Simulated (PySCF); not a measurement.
Gas-phase reaction: 6 C₂H₃ (vinyl) ⇌ 3 C₃H₄ (allene) + C₃H₆ (cyclic)

Method: PySCF energies plus ideal-gas RRHO corrections (1 bar). The comparison is the NASA 1993 polynomial table, which mixes measured and estimated data. † marks an energy on the PBE0/def2-TZVP geometry and frequencies; other levels use their own. Open shells (unrestricted): C₂H₃ (vinyl) (multiplicity 2); the rest are closed-shell singlets. The table's entry may be an old estimate for C₂H₃ (vinyl) (not checked at source).

PBE0/def2-QZVP† gives ΔH°(298 K) = -1152.7 kJ.

**Question.** What does PBE/def2-SVP give, and where does the table lie?

**Answer.** PBE/def2-SVP: -1200.7 kJ. Table: -1172.4 kJ.
